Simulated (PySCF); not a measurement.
Gas-phase reaction: B(CH3)3 + C3H4 (propyne) = BH + 6 CH2

Method: PySCF energies plus ideal-gas RRHO corrections (1 bar). † marks an energy on the PBE0/def2-TZVP geometry and frequencies; other levels use their own. 6-31G* has spherical d functions here. Open shells (unrestricted): CH2 (multiplicity 3); the rest are closed-shell singlets. B3LYP is the form with VWN-RPA correlation. Methyl groups turn as free rotors in B(CH3)3. The harmonic model lacks anharmonicity and excited electronic states, which grow with temperature; levels with a mode under 35 cm⁻¹ are left out.

ΔH° and ΔS° at 298 K: B3LYP/6-31G* 2705 kJ, 780 J/K; BLYP/def2-TZVP† 2666 kJ, 779 J/K; HF/6-31G* 1864 kJ, 786 J/K.

With the heat capacities included, give log10 K (1 bar) at 500, 600, 1600, 2000, 2500 K from B3LYP/6-31G*, BLYP/def2-TZVP†, HF/6-31G*.


```csv
T (K),B3LYP/6-31G*,BLYP/def2-TZVP†,HF/6-31G*
500,-241.5,-237.4,-153.2
600,-194.2,-190.7,-120.5
1600,-46.4,-45.1,-18.3
2000,-28.9,-27.9,-6.2
2500,-15.0,-14.2,3.3
```
